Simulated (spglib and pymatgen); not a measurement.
Space group P2₁/c (No. 14); a = 10.421 Å, b = 7.569 Å, c = 10.424 Å, α = 90.00°, β = 92.76°, γ = 90.00°

```csv
atom,site,symmetry,x,y,z
Ce,4e,1,0.1682,0.6659,0.3277
Ce,4e,1,0.4159,0.8290,0.0821
Ce,4e,1,0.0850,0.1686,0.4131
Ce,4e,1,0.3328,0.3327,0.1635
Mg,4e,1,0.1229,0.9994,0.1206
Mg,4e,1,0.6259,0.4995,0.1288
Ni,4e,1,0.1886,0.6275,0.0503
Ni,4e,1,0.3130,0.3741,0.4387
Ni,4e,1,0.0576,0.3696,0.1848
Ni,4e,1,0.5566,0.1297,0.1895
```

Q: Decompose the zone-centre vibrations into irreducible representations and say which are IR or Raman active.

A: Point group 2/m, 40 atoms in the primitive cell, 120 modes. Γ = 30Ag + 30Bg + 30Au + 30Bu. Acoustic: Au + 2Bu. IR active: 29Au + 28Bu. Raman active: 30Ag + 30Bg. Silent: none. (Labels as in phonopy's character tables, standard setting.)

Structure: Materials Project mp-1200874, relaxed with DFT. By spglib and pymatgen, symprec 0.01 Å.
